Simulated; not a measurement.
An input for the program (WS2 (Tungstenite)):

```yaml
crystal:
  lattice:
    - [3.18, 0.0, 0.0]
    - [-1.59, 2.753960784, 0.0]
    - [0.0, 0.0, 12.5]
  atoms:
    - { symbol: W, position: [0.3333333333, 0.6666666667, 0.25] }
    - { symbol: W, position: [0.6666666667, 0.3333333333, 0.75] }
    - { symbol: S, position: [0.3333333333, 0.6666666667, 0.625] }
    - { symbol: S, position: [0.6666666667, 0.3333333333, 0.125] }
    - { symbol: S, position: [0.3333333333, 0.6666666667, 0.875] }
    - { symbol: S, position: [0.6666666667, 0.3333333333, 0.375] }
kpoints:
  mp_grid: { grid: [6, 6, 2] }
hamiltonian:
  xc: pbe
scf:
  occupations: { method: fixed }
gw:
  n_empty_bands: 402
  ecut_chi: 138
  qp_bands: [v2, c2]
  qp_kpoints: band_edges
  screening: { model: contour_deformation }
```

The database entry behind the starting cell differs from later determinations by our own check (an axis about 1.4 % long against later determinations), so it need not match the best structure at ambient conditions.

```sh
dft run input.yaml --threads 3 --pin off --max-ram 64512MiB --backend cuda --events-out ev --progress --plain --runs-dir out --devices 1 --max-vram 24GiB  # rebuilt from the run's record
```

**Question.** How long will it take on 1 × NVIDIA H100 80GB HBM3 (shared by 3 runs) with 3 threads of AMD EPYC 7R13 (Zen 3), shared host, and how much memory?

It took 15 s; on shared hardware allow 7.6 s to 30 s. Peak host memory was 1.7 GiB. The sizes that set the cost: 2129 plane waves a state, 14 irreducible k points, 428 bands summed, 365 plane waves in the screening and 6 SCF cycles.

The screening grows as filled bands × empty bands × pairs of k points, times the square of the screening basis for the matrix.

[Paths, hosts, dates, memory and timing lines, banners, echoed tables and standing remarks are left out of the program output.]

[Logs are printed without paths, hosts, clocks, repeated set-up lines and the standing remarks that a program may print on its own settings, such as how far it seeks lower states.]

[Runs of the session that timed out or met a known fault of the program may be left out.]

[Cells called generated may have been cut or substituted from an entry of the Crystallography Open Database or the Materials Project.]

[Hosts, paths, dates, database ids (printed as entryN), source tags and the programs' standing remarks are cut or masked in the printed files.]
